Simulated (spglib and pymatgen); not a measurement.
**BaDyFe2O5: a form to analyse**

BaDyFe2O5: orthorhombic, a = 7.9409 Å, b = 3.9787 Å, c = 7.7314 Å, α = 90.00°, β = 90.00°, γ = 90.00°.

Problem. Give the spacings of the planes (3 -2 3) and (231) and the angle between them.

Solution. d(3 -2 3) = 1.353 Å, d(231) = 1.242 Å, angle between normals 113.1°; both lie in the zone [-11 3 13].

Problem. Compute d for (-2 3 3) and (1 3 -1) and their interplanar angle.

Solution. d(-2 3 3) = 1.130 Å, d(1 3 -1) = 1.290 Å, angle between normals 44.8°; both lie in the zone [-12 1 -9].

Problem. Give the spacings of the planes (001) and (2 -1 1) and the angle between them.

Solution. d(001) = 7.731 Å, d(2 -1 1) = 2.641 Å, angle between normals 70.0°; both lie in the zone [120].

Coordinates from mp-24971 of the Materials Project (computed, not measured). (spglib and pymatgen; tolerance 0.01 Å.)
